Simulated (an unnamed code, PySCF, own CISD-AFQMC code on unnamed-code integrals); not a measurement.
C2H2, SMILES `[C]=C` (excited triplet) (charge 0, multiplicity 3). This triplet is an excited state, 2.06 eV above the relaxed singlet at the level B3LYP-D3(BJ)/def2-TZVP (PySCF).

Z-matrix (Å, degrees):
```
C
C 1 1.3090
H 1 1.0913 2 121.26
H 1 1.0913 3 117.48 2 180.00
```
Charge 0, spin multiplicity 3.

Frozen-core correlation energies in cc-pVDZ at a geometry from B3LYP-D3(BJ)/def2-TZVP, on an HF energy of -76.74072 Ha (<S^2> = 2.34). Wave-function levels are from the unnamed code, the walk from an own CISD-AFQMC code on the unnamed code integrals (time step 0.005/Ha, trial state from CCSD amplitudes, largest double 0.13).

| level | correlation energy (mHa) |
|---|---|
| MP2 | -188.7 |
| CCSD | -227.0 |
| CCSD(T) | -234.8 |
| CCSDT(Q) | -237.0 |

Problem. What correlation energy does phaseless AFQMC give, and where does it lie among these levels?

Solution. -236.5 ± 0.4 mHa (one standard error). AFQMC minus each level: MP2 -47.8 mHa, CCSD -9.5 mHa, CCSD(T) -1.7 mHa, CCSDT(Q) +0.5 mHa. The trial state is poor here (a large double or spin contamination), so the constraint can bias the walk beyond its error bar.
